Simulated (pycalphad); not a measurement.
Computed with pycalphad from the COST 507 light-alloy database (1999), at 1 atm. These are 1990s assessments: newer ones move some temperatures and phases. Phase fractions are per mole of atoms. Kinetics are ignored, which matters at the lower temperatures.

Give the equilibrium state of Al-0.22Mg-0.9Mn (at.%) at 400 K.

FCC_A1, fraction 0.883, with 0.25 Mg, <0.01 Mn at.%; AL12MN, fraction 0.117, with no Mg, 7.7 Mn at.%.

Give the equilibrium state of Al-0.22Mg-0.9Mn (at.%) at 850 K.


```
T = 850.00 K, P = 101325 Pa, N = 1 mol of atoms
G = -33845 J/mol, H = 14504 J/mol, S = 56.88 J/(mol K)  (SER reference)
chemical potentials (J/mol): Al -33009, Mg -73449, Mn -116010
phase             fraction      x(Al)      x(Mg)      x(Mn)
FCC_A1              0.9574     0.9947     0.0023     0.0030
AL6MN               0.0426     0.8571       none     0.1429
```

Database names, with the compositions (at.%) that they take in these runs: AL6MN: Al 86 Mn 14; AL12MN: Al 92 Mn 8. FCC_A1 is fcc. An entry "none" or "no" means that the model of the phase leaves that element out.
